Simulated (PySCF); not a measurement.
Gas-phase reaction: 4 SnH3Cl ⇌ SnCl4 + 3 SnH4

Method: PySCF energies plus ideal-gas RRHO corrections (1 bar). † marks an energy on the PBE0/def2-TZVP geometry and frequencies. MP2 freezes the core. All species are closed-shell singlets. B3LYP is the form with VWN-RPA correlation. Sn: scalar-relativistic def2 core potential, no spin-orbit coupling. SnH3Cl: computed as isolated molecules; such fragments, hydroxides, amides, oligomers or adducts are transient or little studied in the gas. MP2 isn't extrapolated to the basis-set limit.

PBE0/def2-SVP† gives ΔH°(298 K) = 17 kJ.

What do MP2/def2-SVP†, MP2/def2-TZVPP†, B3LYP/def2-TZVP† give?

MP2/def2-SVP†: 1 kJ; MP2/def2-TZVPP†: 11 kJ; B3LYP/def2-TZVP†: 25 kJ. For scale, ΔH°(298 K) is 17 kJ at this level, 17 kJ at ωB97M-V/def2-TZVP†, and runs from -9 to 40 kJ over the 18 levels computed.
